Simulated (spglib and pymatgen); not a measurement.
Space group P2₁/m (No. 11); a = 6.658 Å, b = 3.761 Å, c = 7.313 Å, α = 90.00°, β = 109.91°, γ = 90.00°

```csv
atom,site,symmetry,x,y,z
Na,2e,m,0.9113,0.2500,0.2951
Mo,2e,m,0.3969,0.7500,0.2860
O,2e,m,0.3621,0.2500,0.7603
O,2e,m,0.2093,0.7500,0.0548
O,2e,m,0.4107,0.2500,0.3725
F,2e,m,0.1359,0.7500,0.4003
```

Expand the sites to the full conventional cell.

12 atoms, in fractional coordinates:

| atom | x | y | z |
|---|---|---|---|
| Na | 0.0887 | 0.7500 | 0.7049 |
| Na | 0.9113 | 0.2500 | 0.2951 |
| Mo | 0.3969 | 0.7500 | 0.2860 |
| Mo | 0.6031 | 0.2500 | 0.7140 |
| O | 0.3621 | 0.2500 | 0.7603 |
| O | 0.6379 | 0.7500 | 0.2397 |
| O | 0.2093 | 0.7500 | 0.0548 |
| O | 0.7907 | 0.2500 | 0.9452 |
| O | 0.4107 | 0.2500 | 0.3725 |
| O | 0.5893 | 0.7500 | 0.6275 |
| F | 0.1359 | 0.7500 | 0.4003 |
| F | 0.8641 | 0.2500 | 0.5997 |

Coordinates from mp-1209982 of the Materials Project (computed, not measured). (spglib and pymatgen; tolerance 0.01 Å.)
